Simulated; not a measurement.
We look at the energy to part F (C2/m) into free F2 molecules, per molecule. Reaction: 2 F (C2/m) → F2 (gas).

F (C2/m), 4 atoms in the cell; this is a cell whose start was taken from, or built on, an entry of a structure database, and that this text hasn't matched to a measured one, k-point mesh 12×12×6 on the run's own vectors.
```
CELL_PARAMETERS angstrom
     -2.93810     1.69196     0.12926
     -2.93810    -1.69196     0.12926
     -1.97575     0.00000     7.12088
ATOMIC_POSITIONS crystal
  F  0.92269 0.92269 0.09499
  F  0.07731 0.07731 0.90501
  F  0.50034 0.50034 0.59572
  F  0.49966 0.49966 0.40428
```

An isolated F2 molecule (singlet) in a box of 11 × 11 × 13 Å.

All numbers come from an electronic-structure code, plane waves with PAW, the program's default PAW set, cutoff 420 eV, 500 eV for r2SCAN. The structures are at rest with PBE+D3(BJ); other levels are single points on them. HSE06 runs on coarser k-point meshes, mended by the PBE difference between the two meshes. Neutral cells; Fermi-Dirac smearing of at most 0.05 eV in the solids, energies taken to zero width. The lattices are those relaxed with PBE+D3(BJ), so at other levels the solids can be strained, which adds to the spread. A dispersion term (D3(BJ), or D4 for r2SCAN) was computed beside these levels and is taken off wherever the name lacks it. Nuclei at rest; no vibrational terms.

Task: What value does r2SCAN+D4 give?

Result: 0.11 eV, for 2 F (C2/m) → F2 (gas).

Task: How does the value move with the functional?

Result: 
```json
[
 {"Level": "PBE", "value (eV)": "0.04", "less r2SCAN+D4": "-0.07"},
 {"Level": "PBE+D3(BJ)", "value (eV)": "0.08", "less r2SCAN+D4": "-0.03"},
 {"Level": "HSE06", "value (eV)": "0.02", "less r2SCAN+D4": "-0.09"}
]
```

The levels shown span 0.09 eV, from HSE06 (0.02) to r2SCAN+D4 (0.11).
